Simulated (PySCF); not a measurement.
Gas-phase reaction: AlCl3 + 6 H + 2 Al = 3 AlH2Cl

Method: PySCF energies plus ideal-gas RRHO corrections (1 bar). † marks an energy on the PBE0/def2-TZVP geometry and frequencies; other levels use their own. Open shells (unrestricted): H (multiplicity 2), Al (multiplicity 2, electronic degeneracy 6); the rest are closed-shell singlets. Spin-orbit splitting is ignored; it lowers the true energy and changes the entropy of Al. AlH2Cl: computed as isolated molecules; such fragments, hydroxides, amides, oligomers or adducts are transient or little studied in the gas. The harmonic model lacks anharmonicity and excited electronic states, which grow with temperature; levels with a mode under 35 cm⁻¹ are left out.

ΔH° and ΔS° at 298 K: BLYP/def2-TZVP† -1703 kJ, -572 J/K; HF/def2-TZVP† -1362 kJ, -572 J/K; PBE0/def2-TZVP -1673 kJ, -572 J/K; r2SCAN/def2-TZVP† -1724 kJ, -572 J/K.

Problem. With the heat capacities included, give log10 K (1 bar) at 600, 1200, 1600, 2000, 2500 K from BLYP/def2-TZVP†, HF/def2-TZVP†, PBE0/def2-TZVP, r2SCAN/def2-TZVP†.

Solution. 
| T (K) | BLYP/def2-TZVP† | HF/def2-TZVP† | PBE0/def2-TZVP | r2SCAN/def2-TZVP† |
|---|---|---|---|---|
| 600 | 117.6 | 88.0 | 115.0 | 119.5 |
| 1200 | 42.2 | 27.4 | 40.9 | 43.1 |
| 1600 | 23.2 | 12.1 | 22.2 | 23.9 |
| 2000 | 11.8 | 2.9 | 11.0 | 12.3 |
| 2500 | 2.6 | -4.5 | 2.0 | 3.0 |
